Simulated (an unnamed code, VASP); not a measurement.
# SnTe2: VASP beside the unnamed code

Wanted: the spread between two codes on one cell, functional and k mesh. The cell is taken from a series of runs on this material, whose earlier steps may have relaxed, scaled, displaced or heated it; both programs get it as it stands.

Program: the unnamed code. Level of theory: plane waves, with VASP 6.6.1 beside it; PBE. Results are calculated unless marked as measured.

### Step 1. Starting point

The cell holds 3 atoms: 1 Sn and 2 Te. Its edges and angles: a = 3.802 Å, b = 3.831 Å, c = 32.411 Å, α = 90.0°, β = 90.0°, γ = 119.8°. Vacuum lies along c.

Coordinates:

```cif
data_structure
_symmetry_space_group_name_H-M 'P 1'
_symmetry_Int_Tables_number 1
_cell_length_a 3.8022
_cell_length_b 3.8307
_cell_length_c 32.4110
_cell_angle_alpha 90.000
_cell_angle_beta 90.000
_cell_angle_gamma 119.754
_cell_volume 409.84
loop_
_atom_site_label
_atom_site_type_symbol
_atom_site_fract_x
_atom_site_fract_y
_atom_site_fract_z
_atom_site_occupancy
Sn1 Sn 0.33478 0.66956 0.30854 1
Te2 Te 0.66594 0.33189 0.37463 1
Te3 Te 0.66594 0.33189 0.24244 1
```

### Step 2. VASP: zone-centre phonons, PBE

Second derivatives magnify differences that forces hide, and they need a tight electronic threshold.

Lines of VASP's logs that name or quote its potential files are left out.

Contents of INCAR:

```
SYSTEM = SnTe2
PREC = Accurate
ENCUT = 500
EDIFF = 1E-08
NELM = 120
ISMEAR = 1
SIGMA = 0.2
LREAL = .FALSE.
ALGO = Normal
GGA = PE
NBANDS = 19
LORBIT = 11
LWAVE = .FALSE.
LCHARG = .FALSE.
ISIF = 2
IBRION = 8
LASPH = .TRUE.
GGA_COMPAT = .FALSE.
NELMDL = -8
KPAR = 2
```

Contents of POSCAR:

```
SnTe2
1.0
    3.8021824467      0.0000000000      0.0000000000
   -1.9010912234      3.3257144546      0.0000000000
    0.0000000000      0.0000000000     32.4109654800
Sn Te
1 2
Direct
    0.3347811036      0.6695622071      0.3085375537
    0.6659427816      0.3318855631      0.3746343775
    0.6659427816      0.3318855631      0.2424407300
```

Contents of KPOINTS:

```
Automatic mesh
0
Gamma
12 12 1
0 0 0
```

Potentials, in the order of the species: Sn_d and Te (PBE family, release 64).

Run with:

```console
mpirun -np 2 vasp_std
```

Numbers of over 12 decimals in the logs are rounded to 6 here.

The log of the run:

```text
[banner, memory and clock lines left out]
running    2 mpi-ranks, on    1 nodes
 distrk:  each k-point on    1 cores,    2 groups
 distr:  one band on    1 cores,    1 groups

 POSCAR found type information on POSCAR SnTe
 POSCAR found :  2 types and       3 ions
 LDA part: xc-table for (Slater+PW92), standard interpolation
 POSCAR, INCAR and KPOINTS ok, starting setup
 FFT: planning ... GRIDC
 FFT: planning ... GRID_SOFT
 FFT: planning ... GRID
 WAVECAR not read
 entering main loop
       N       E                     dE             d eps       ncg     rms          rms(c)
DAV:   1     0.157622701942E+03    0.15762E+03   -0.98887E+03  1970   0.970E+02
DAV:   2     0.522646310372E+01   -0.15240E+03   -0.14862E+03  2172   0.206E+02
DAV:   3    -0.931337569686E+01   -0.14540E+02   -0.14424E+02  2027   0.759E+01
DAV:   4    -0.983746387869E+01   -0.52409E+00   -0.52323E+00  2423   0.163E+01
DAV:   5    -0.984721431520E+01   -0.97504E-02   -0.97496E-02  2384   0.221E+00
DAV:   6    -0.984752364499E+01   -0.30933E-03   -0.30933E-03  2478   0.280E-01
DAV:   7    -0.984753417063E+01   -0.10526E-04   -0.10526E-04  2411   0.492E-02
DAV:   8    -0.984753467029E+01   -0.49966E-06   -0.49955E-06  2465   0.822E-03    0.626E+00
DAV:   9    -0.980991168528E+01    0.37623E-01   -0.55962E-02  2109   0.238E+00    0.374E+00
DAV:  10    -0.979846098724E+01    0.11451E-01   -0.55199E-02  2060   0.174E+00    0.245E-01
DAV:  11    -0.979823395558E+01    0.22703E-03   -0.62800E-03  1816   0.659E-01    0.226E-01
DAV:  12    -0.979811914793E+01    0.11481E-03   -0.32707E-04  2429   0.137E-01    0.106E-01
DAV:  13    -0.979800354912E+01    0.11560E-03   -0.12802E-04  2020   0.890E-02    0.512E-02
DAV:  14    -0.979797770284E+01    0.25846E-04   -0.71649E-05  2004   0.388E-02    0.110E-02
[...]
DAV:  22    -0.979824747809E+01   -0.24182E-05   -0.34164E-08  1597   0.610E-04    0.546E-04
DAV:  23    -0.979824829831E+01   -0.82022E-06   -0.10852E-08  1670   0.285E-04    0.365E-04
DAV:  24    -0.979824905579E+01   -0.75748E-06   -0.85470E-09  1476   0.248E-04    0.242E-04
DAV:  25    -0.979824931752E+01   -0.26174E-06   -0.44169E-11  1638   0.136E-04    0.761E-05
DAV:  26    -0.979824948300E+01   -0.16548E-06    0.44018E-10  1479   0.954E-05    0.696E-05
DAV:  27    -0.979824951405E+01   -0.31047E-07    0.13345E-09  1519   0.533E-05    0.996E-06
DAV:  28    -0.979824953074E+01   -0.16690E-07    0.13663E-09  1271   0.341E-05    0.433E-06
DAV:  29    -0.979824953869E+01   -0.79544E-08    0.14036E-09  1264   0.273E-05
   1 F= -.97982495E+01 E0= -.97981590E+01  d E =-.271567E-03
 Linear response reoptimize wavefunctions to high precision
DAV:   1    -0.979824954109E+01   -0.23911E-08    0.14208E-09  1423   0.168E-05
DAV:   2    -0.979824954106E+01    0.27285E-10    0.14232E-09  1107   0.781E-06
DAV:   3    -0.979824954102E+01    0.36380E-10    0.14221E-09  1042   0.450E-06
 Linear response DOF=           6
 Linear response progress:
  Degree of freedom:   1/  6
       N       E                     dE             d eps       ncg     rms          rms(c)
RMM:   1    -0.209260998256E+00   -0.20926E+00    0.49906E-01  3307   0.117E+01
RMM:   2    -0.214116707926E+00   -0.48557E-02   -0.13020E-02  5004   0.850E-01    0.538E-02
RMM:   3    -0.214098011205E+00    0.18697E-04   -0.11861E-03  5382   0.230E-01    0.255E-02
RMM:   4    -0.213944015431E+00    0.15400E-03   -0.95319E-05  5659   0.696E-02    0.138E-02
RMM:   5    -0.213849729588E+00    0.94286E-04   -0.12822E-05  5407   0.257E-02    0.302E-03
RMM:   6    -0.213838342428E+00    0.11387E-04   -0.17796E-06  5967   0.978E-03    0.139E-03
RMM:   7    -0.213842631348E+00   -0.42889E-05   -0.98766E-08  5962   0.376E-03    0.229E-04
RMM:   8    -0.213841924963E+00    0.70638E-06    0.77282E-08  6067   0.159E-03    0.116E-04
RMM:   9    -0.213842037167E+00   -0.11220E-06    0.27252E-08  5940   0.717E-04    0.359E-05
RMM:  10    -0.213841978960E+00    0.58208E-07    0.44362E-08  6246   0.327E-04    0.112E-05
RMM:  11    -0.213842001452E+00   -0.22493E-07    0.33604E-08  6184   0.158E-04    0.819E-06
RMM:  12    -0.213841991289E+00    0.10164E-07    0.24907E-08  6187   0.811E-05    0.301E-06
RMM:  13    -0.213842000546E+00   -0.92567E-08    0.17948E-08  6037   0.436E-05    0.824E-07
 first order change of Fermi-energy  -0.92370E-04
 force on displaced ion       1 direction 1 :  -2.044   0.002   0.000
 Linear response progress:
  Degree of freedom:   2/  6
       N       E                     dE             d eps       ncg     rms          rms(c)
RMM:   1    -0.209392162810E+00   -0.20939E+00    0.49339E-01  1923   0.116E+01
RMM:   2    -0.214311574135E+00   -0.49194E-02   -0.12994E-02  2886   0.847E-01    0.547E-02
RMM:   3    -0.214293348311E+00    0.18226E-04   -0.11808E-03  3113   0.227E-01    0.260E-02
RMM:   4    -0.214139831641E+00    0.15352E-03   -0.95711E-05  3259   0.689E-02    0.140E-02
RMM:   5    -0.214045017456E+00    0.94814E-04   -0.12818E-05  3192   0.257E-02    0.296E-03
RMM:   6    -0.214035648655E+00    0.93688E-05   -0.15399E-06  3537   0.936E-03    0.144E-03
RMM:   7    -0.214039647927E+00   -0.39993E-05   -0.22324E-07  3444   0.353E-03    0.281E-04
RMM:   8    -0.214039234278E+00    0.41365E-06   -0.17830E-08  3481   0.148E-03    0.110E-04
RMM:   9    -0.214039153725E+00    0.80553E-07    0.16091E-08  3448   0.671E-04    0.466E-05
[...]
RMM:  11    -0.214039048283E+00   -0.10225E-07    0.10795E-08  3584   0.146E-04    0.110E-05
RMM:  12    -0.214039057591E+00   -0.93086E-08    0.55152E-09  3488   0.761E-05    0.270E-06
 first order change of Fermi-energy  -0.10969E-01
 force on displaced ion       1 direction 2 :   0.000  -2.013   0.000
 Linear response progress:
  Degree of freedom:   3/  6
       N       E                     dE             d eps       ncg     rms          rms(c)
RMM:   1    -0.240077929373E+00   -0.24008E+00    0.32419E-01  1959   0.103E+01
RMM:   2    -0.244838788932E+00   -0.47609E-02   -0.14085E-02  2932   0.847E-01    0.121E-01
RMM:   3    -0.244771895218E+00    0.66894E-04   -0.12165E-03  3146   0.240E-01    0.639E-02
RMM:   4    -0.244618052596E+00    0.15384E-03   -0.13925E-04  3245   0.814E-02    0.354E-02
RMM:   5    -0.244526841979E+00    0.91211E-04   -0.49046E-05  3075   0.358E-02    0.128E-02
RMM:   6    -0.244512524090E+00    0.14318E-04   -0.18329E-06  3291   0.133E-02    0.545E-03
RMM:   7    -0.244531816798E+00   -0.19293E-04   -0.38238E-06  3136   0.644E-03    0.110E-03
RMM:   8    -0.244525987783E+00    0.58290E-05    0.10754E-06  3395   0.256E-03    0.724E-04
RMM:   9    -0.244524874806E+00    0.11130E-05   -0.70722E-07  3142   0.132E-03    0.193E-04
RMM:  10    -0.244524786315E+00    0.88490E-07   -0.36933E-07  3377   0.634E-04    0.190E-04
RMM:  11    -0.244525307205E+00   -0.52089E-06   -0.31680E-07  3033   0.562E-04    0.869E-05
RMM:  12    -0.244524812827E+00    0.49438E-06   -0.12695E-07  3335   0.254E-04    0.426E-05
RMM:  13    -0.244524452450E+00    0.36038E-06    0.10022E-07  3287   0.209E-04    0.347E-05
RMM:  14    -0.244524644842E+00   -0.19239E-06   -0.47072E-08  3306   0.133E-04    0.263E-05
RMM:  15    -0.244524634866E+00    0.99756E-08    0.26495E-08  3393   0.120E-04    0.930E-06
 first order change of Fermi-energy  -0.31452E-03
 force on displaced ion       1 direction 3 :   0.000  -0.005  -3.151
 Linear response progress:
  Degree of freedom:   4/  6
       N       E                     dE             d eps       ncg     rms          rms(c)
RMM:   1    -0.403443073489E-01   -0.40344E-01    0.35329E-02  6327   0.825E-01
RMM:   2    -0.400580311071E-01    0.28628E-03   -0.20069E-03  5019   0.230E-01    0.337E-02
RMM:   3    -0.400747142536E-01   -0.16683E-04   -0.14769E-04  5720   0.649E-02    0.232E-02
RMM:   4    -0.400687028735E-01    0.60114E-05   -0.10299E-05  5558   0.176E-02    0.111E-02
RMM:   5    -0.400622616713E-01    0.64412E-05   -0.20454E-06  5521   0.967E-03    0.165E-03
RMM:   6    -0.400590577763E-01    0.32039E-05   -0.62042E-07  5949   0.270E-03    0.140E-03
RMM:   7    -0.400564065100E-01    0.26513E-05   -0.45342E-07  5522   0.111E-03    0.371E-04
RMM:   8    -0.400548891313E-01    0.15174E-05   -0.91440E-08  5764   0.425E-04    0.823E-05
RMM:   9    -0.400550396925E-01   -0.15056E-06   -0.19838E-07  6206   0.129E-04    0.561E-05
RMM:  10    -0.400551716216E-01   -0.13193E-06    0.92417E-08  5757   0.521E-05    0.669E-06
RMM:  11    -0.400551502384E-01    0.21383E-07    0.62486E-09  6416   0.175E-05    0.430E-06
RMM:  12    -0.400551400145E-01    0.10224E-07   -0.67334E-09  5770   0.648E-06    0.788E-07
RMM:  13    -0.400551406936E-01   -0.67901E-09   -0.74225E-09  5089   0.242E-06    0.374E-07
 first order change of Fermi-energy  -0.13741E-03
 force on displaced ion       2 direction 1 :  -1.142  -0.010  -0.001
 Linear response progress:
  Degree of freedom:   5/  6
       N       E                     dE             d eps       ncg     rms          rms(c)
RMM:   1    -0.407141624340E-01   -0.40714E-01    0.35431E-02  3666   0.832E-01
RMM:   2    -0.403600195105E-01    0.35414E-03   -0.20494E-03  2913   0.234E-01    0.346E-02
RMM:   3    -0.403784643621E-01   -0.18445E-04   -0.14303E-04  3335   0.653E-02    0.238E-02
RMM:   4    -0.403750116172E-01    0.34527E-05   -0.10509E-05  3253   0.178E-02    0.115E-02
RMM:   5    -0.403722733570E-01    0.27383E-05   -0.15599E-06  3227   0.973E-03    0.232E-03
RMM:   6    -0.403706848440E-01    0.15885E-05   -0.28435E-07  3394   0.287E-03    0.149E-03
RMM:   7    -0.403677750743E-01    0.29098E-05   -0.38280E-09  3223   0.134E-03    0.401E-04
RMM:   8    -0.403663259311E-01    0.14491E-05   -0.87506E-10  3285   0.479E-04    0.578E-05
RMM:   9    -0.403664648507E-01   -0.13892E-06   -0.11380E-07  3651   0.148E-04    0.398E-05
RMM:  10    -0.403665472256E-01   -0.82375E-07    0.22760E-07  3455   0.521E-05    0.951E-06
RMM:  11    -0.403665419840E-01    0.52416E-08    0.74812E-08  3593   0.202E-05    0.273E-06
 first order change of Fermi-energy   0.54943E-02
 force on displaced ion       2 direction 2 :   0.000  -1.173   0.015
 Linear response progress:
  Degree of freedom:   6/  6
       N       E                     dE             d eps       ncg     rms          rms(c)
RMM:   1    -0.782152944383E-01   -0.78215E-01    0.62415E-02  3578   0.985E-01
RMM:   2    -0.779041517357E-01    0.31114E-03   -0.30976E-03  3108   0.256E-01    0.834E-02
RMM:   3    -0.779123465365E-01   -0.81948E-05   -0.19583E-04  3309   0.735E-02    0.478E-02
RMM:   4    -0.779433135408E-01   -0.30967E-04   -0.47171E-05  3045   0.351E-02    0.248E-02
RMM:   5    -0.779150616735E-01    0.28252E-04   -0.11459E-05  3136   0.147E-02    0.113E-02
RMM:   6    -0.779131933009E-01    0.18684E-05   -0.12205E-06  3207   0.624E-03    0.593E-03
RMM:   7    -0.779107138292E-01    0.24795E-05   -0.20853E-07  3117   0.273E-03    0.375E-04
RMM:   8    -0.779112453608E-01   -0.53153E-06   -0.30422E-08  3236   0.952E-04    0.370E-04
RMM:   9    -0.779114813575E-01   -0.23600E-06   -0.21327E-08  3151   0.442E-04    0.157E-04
RMM:  10    -0.779117891320E-01   -0.30777E-06   -0.82703E-08  3322   0.227E-04    0.750E-05
RMM:  11    -0.779120725287E-01   -0.28340E-06   -0.65310E-08  3029   0.261E-04    0.519E-05
RMM:  12    -0.779122143567E-01   -0.14183E-06    0.23145E-08  3311   0.120E-04    0.292E-05
RMM:  13    -0.779124129622E-01   -0.19861E-06   -0.14140E-08  3138   0.119E-04    0.148E-05
RMM:  14    -0.779124556283E-01   -0.42666E-07   -0.25753E-08  3366   0.668E-05    0.784E-06
RMM:  15    -0.779124771728E-01   -0.21544E-07    0.49411E-08  3254   0.375E-05    0.563E-06
RMM:  16    -0.779124945916E-01   -0.17419E-07   -0.48206E-08  3212   0.362E-05    0.253E-06
RMM:  17    -0.779124970096E-01   -0.24180E-08    0.10757E-08  3362   0.120E-05    0.157E-06
 first order change of Fermi-energy   0.46391E+00
 force on displaced ion       2 direction 3 :  -0.000   0.014  -2.968
 Linear response finished
```

Parts of OUTCAR (step 2):

```text
ion  position               nearest neighbor table
   1  0.335  0.670  0.309-   3 3.07   2 3.07   3 3.08   3 3.08   2 3.08   2 3.08
   2  0.666  0.332  0.375-   1 3.07   1 3.08   1 3.08
   3  0.666  0.332  0.242-   1 3.07   1 3.08   1 3.08

  LATTYP: Found a base centered orthorhombic cell.
 ALAT       =     3.8021824467
 B/A-ratio  =     1.7493713157
 C/A-ratio  =     8.5243056940

 Subroutine GETGRP returns: Found  4 space group operations
 (whereof  2 operations were pure point group operations)

The static configuration has the point symmetry C_1h.
 The point group associated with its full space group is C_2v.

 Found     43 irreducible k-points:

   k-points           NKPTS =     43   k-points in BZ     NKDIM =     43   number of bands    NBANDS=     19

   dimension x,y,z NGX =    28 NGY =   28 NGZ =  240
   dimension x,y,z NGXF=    56 NGYF=   56 NGZF=  480

   ENCUT  =  500.0 eV  36.75 Ry    6.06 a.u.   6.93  6.98 59.09*2*pi/ulx,y,z

   NELECT =      26.0000    total number of electrons

 k-points in reciprocal lattice and weights: Automatic mesh
   0.00000000  0.00000000  0.00000000       0.007
   0.08333333  0.00000000  0.00000000       0.028
   0.16666667  0.00000000  0.00000000       0.028
   0.25000000  0.00000000  0.00000000       0.028
   0.33333333  0.00000000  0.00000000       0.028
   0.41666667  0.00000000  0.00000000       0.028
   0.50000000  0.00000000  0.00000000       0.014
   0.00000000  0.08333333  0.00000000       0.014
   0.08333333  0.08333333  0.00000000       0.028
[...]
0.16666667  0.41666667  0.00000000       0.014
   0.00000000  0.50000000  0.00000000       0.007

 average (electrostatic) potential at core
       1-109.3901       2 -96.7349       3 -96.7349

  Total       -0.2660340     -0.1273079      0.0053153      0.0000000      0.0000000      0.0000000
  in kB       -1.0400108     -0.4976869      0.0207791      0.0000000      0.0000000      0.0000000
  external PRESSURE =      -0.5056396 kB  Pullay stress =       0.0000000 kB

  energy-cutoff  :      500.00
  volume of cell :      409.84
      direct lattice vectors                 reciprocal lattice vectors
     3.802182447  0.000000000  0.000000000     0.263006843  0.150343635  0.000000000
    -1.901091223  3.325714455  0.000000000     0.000000000  0.300687270  0.000000000
     0.000000000  0.000000000 32.410965480     0.000000000  0.000000000  0.030853755

 POSITION                                       TOTAL-FORCE (eV/Angst)
 -----------------------------------------------------------------------------------
      0.00000      2.22677     10.00000        -0.000000      0.000199      0.000000
      1.90109      1.10376     12.14226         0.000000     -0.000099      0.004189
      1.90109      1.10376      7.85774         0.000000     -0.000099     -0.004189
 -----------------------------------------------------------------------------------
    total drift:                                0.000000      0.000242      0.000076

 Eigenvectors and eigenvalues of the dynamical matrix
 ----------------------------------------------------

   1 f  =    3.079707 THz    19.350370 2PiTHz  102.727970 cm-1    12.736639 meV
             X         Y         Z           dx          dy          dz
      0.000000  2.226773 10.000000    -0.000000    0.000000   -0.827027
      1.901091  1.103757 12.142262    -0.000000    0.002834    0.397499
      1.901091  1.103757  7.857738     0.000000   -0.002834    0.397499

   2 f  =    2.894682 THz    18.187824 2PiTHz   96.556203 cm-1    11.971438 meV
             X         Y         Z           dx          dy          dz
      0.000000  2.226773 10.000000    -0.000000    0.045023    0.000000
      1.901091  1.103757 12.142262     0.000000   -0.022239    0.706040
      1.901091  1.103757  7.857738     0.000000   -0.022239   -0.706040

   3 f  =    2.483155 THz    15.602120 2PiTHz   82.829121 cm-1    10.269498 meV
             X         Y         Z           dx          dy          dz
      0.000000  2.226773 10.000000    -0.826214    0.000000    0.000000
      1.901091  1.103757 12.142262     0.398354   -0.000000   -0.000000
      1.901091  1.103757  7.857738     0.398354   -0.000000    0.000000

   4 f  =    2.474183 THz    15.545749 2PiTHz   82.529855 cm-1    10.232393 meV
             X         Y         Z           dx          dy          dz
      0.000000  2.226773 10.000000     0.000000    0.821193    0.000000
      1.901091  1.103757 12.142262    -0.000000   -0.401638   -0.038834
      1.901091  1.103757  7.857738    -0.000000   -0.401638    0.038834

   5 f  =    1.584353 THz     9.954783 2PiTHz   52.848322 cm-1     6.552354 meV
             X         Y         Z           dx          dy          dz
      0.000000  2.226773 10.000000     0.000000   -0.000000   -0.003851
      1.901091  1.103757 12.142262     0.000000   -0.707101    0.001035
      1.901091  1.103757  7.857738    -0.000000    0.707101    0.001035

   6 f  =    1.555511 THz     9.773565 2PiTHz   51.886266 cm-1     6.433074 meV
             X         Y         Z           dx          dy          dz
      0.000000  2.226773 10.000000     0.000000   -0.000000    0.000000
      1.901091  1.103757 12.142262     0.707107    0.000000   -0.000000
      1.901091  1.103757  7.857738    -0.707107   -0.000000   -0.000000

   7 f/i=    0.000298 THz     0.001874 2PiTHz    0.009946 cm-1     0.001233 meV
             X         Y         Z           dx          dy          dz
      0.000000  2.226773 10.000000     0.563357    0.000000    0.000000
      1.901091  1.103757 12.142262     0.584221    0.000000    0.000000
      1.901091  1.103757  7.857738     0.584221    0.000000    0.000000

   8 f/i=    0.005088 THz     0.031970 2PiTHz    0.169722 cm-1     0.021043 meV
             X         Y         Z           dx          dy          dz
      0.000000  2.226773 10.000000    -0.000000    0.000000    0.562150
      1.901091  1.103757 12.142262    -0.000000   -0.000675    0.584802
      1.901091  1.103757  7.857738    -0.000000    0.000675    0.584802

   9 f/i=    0.016294 THz     0.102378 2PiTHz    0.543507 cm-1     0.067386 meV
             X         Y         Z           dx          dy          dz
      0.000000  2.226773 10.000000     0.000000   -0.568872    0.000000
      1.901091  1.103757 12.142262     0.000000   -0.581543   -0.000180
      1.901091  1.103757  7.857738     0.000000   -0.581543    0.000180

 ELASTIC MODULI CONTR FROM IONIC RELAXATION (kBar)
 Direction    XX          YY          ZZ          XY          YZ          ZX
 --------------------------------------------------------------------------------
 XX         -43.9972    -17.0622    -67.7270      0.0000     -0.0000      0.0000
 YY         -17.0622    -53.2716    -75.6338      0.0000     -0.0000      0.0000
 ZZ         -67.7270    -75.6338   -156.4968      0.0000     -0.0000      0.0000
 XY           0.0000      0.0000      0.0000    -14.3925      0.0000      0.0000
 YZ           0.0000     -0.0000     -0.0000      0.0000     -5.3776      0.0000
 ZX           0.0000      0.0000      0.0000      0.0000      0.0000    -73.9291
 --------------------------------------------------------------------------------
```

[end of part 1 of 2]

[Lines on the potential files, build, host, timing and source positions are cut from VASP's logs without a mark.]

[Logs are printed without paths, hosts, clocks, repeated set-up lines and the standing remarks that a program may print on its own settings, such as how far it seeks lower states.]

[Hosts, paths, dates, database ids (printed as entryN), source tags and the programs' standing remarks are cut or masked in the printed files.]

[VASP runs that did not converge can be left out without a line of their own.]
